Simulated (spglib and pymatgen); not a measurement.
**YbCuSi structure problem**

```yaml
crystal:
  lattice:
    - [4.08271, 0.00000, 0.00000]
    - [-2.04136, 3.53573, 0.00000]
    - [0.00000, 0.00000, 8.06708]
  atoms:
    - { symbol: Yb, position: [0.00000, 0.00000, 0.50000] }
    - { symbol: Yb, position: [0.00000, 0.00000, 0.00000] }
    - { symbol: Si, position: [0.33333, 0.66667, 0.25000] }
    - { symbol: Si, position: [0.66667, 0.33333, 0.75000] }
    - { symbol: Cu, position: [0.66667, 0.33333, 0.25000] }
    - { symbol: Cu, position: [0.33333, 0.66667, 0.75000] }
```

Q: Convert this structure to an XYZ file.

A: 
```xyz
6
Lattice="4.0827 0.0000 0.0000 -2.0414 3.5357 0.0000 0.0000 0.0000 8.0671" Properties=species:S:1:pos:R:3 pbc="T T T"
Yb     0.0000     0.0000     4.0335
Yb     0.0000     0.0000     0.0000
Si     0.0000     2.3572     2.0168
Si     2.0414     1.1786     6.0503
Cu     2.0414     1.1786     2.0168
Cu     0.0000     2.3572     6.0503
```

Structure: Materials Project mp-8124, relaxed with DFT. By spglib and pymatgen, symprec 0.01 Å.
